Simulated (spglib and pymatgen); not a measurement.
**BaGd$_{2}$NiO$_{5}$ in Immm**

Space group Immm (No. 71); a = 3.8345 Å, b = 5.8735 Å, c = 11.5638 Å, α = β = γ = 90.00°

```csv
atom,site,symmetry,x,y,z
Ba,2d,mmm,0.0000,0.5000,0.0000
Gd,4i,mm2,0.0000,0.0000,0.2034
Ni,2b,mmm,0.5000,0.0000,0.0000
O,8l,m..,0.0000,0.2586,0.3523
O,2a,mmm,0.0000,0.0000,0.0000
```

**Question.** How many optical modes are there at Γ, of which symmetry, and which show in IR and Raman spectra?

**Answer.** Point group mmm, 9 atoms in the primitive cell, 27 modes. Γ = 3Ag + B1g + 2B2g + 3B3g + Au + 6B1u + 6B2u + 5B3u. Acoustic: B1u + B2u + B3u. IR active: 5B1u + 5B2u + 4B3u. Raman active: 3Ag + B1g + 2B2g + 3B3g. Silent: Au. (Labels as in phonopy's character tables, standard setting.)

Coordinates from mp-19332 of the Materials Project (computed, not measured). By spglib and pymatgen, symprec 0.01 Å.
